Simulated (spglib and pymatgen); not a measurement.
Space group I4mm (No. 107); a = 13.106 Å, b = 13.106 Å, c = 7.156 Å, α = 90.00°, β = 90.00°, γ = 90.00°

```tsv
atom	site	symmetry	x	y	z
Ta	8d	.m.	0.0000	0.1791	0.9342
S	8c	..m	0.3078	0.3078	0.4300
S	8c	..m	0.1326	0.1326	0.1716
S	2a	4mm	0.0000	0.0000	0.8285
Br	8d	.m.	0.0000	0.2277	0.5972
Br	8d	.m.	0.0000	0.3533	0.0718
```

Problem. What layers does a cut along (110) meet, and what is the surface unit cell?

Solution. Surface mesh 7.156 Å × 9.934 Å, angle 111.1°, area 66.32 Å². The stacking repeats (up to a lateral shift) every 9.267 Å. Layers (atoms within 0.1 Å grouped), per mesh:

```csv
layer,height (Å),atoms,gap to next (Å)
1,0.00,S,0.29
2,0.29,Br2,0.82
3,1.10,S,0.35
4,1.45,Br2,0.45
5,1.90,Ta2,1.66
6,3.56,S5,1.66
7,5.22,Ta2,0.45
8,5.67,Br2,0.35
9,6.02,S,0.82
10,6.84,Br2,0.29
11,7.13,S,2.14
```

The structure is the DFT-relaxed one (GGA, GGA+U or r2SCAN) of Materials Project entry mp-559724. By spglib and pymatgen, symprec 0.01 Å.
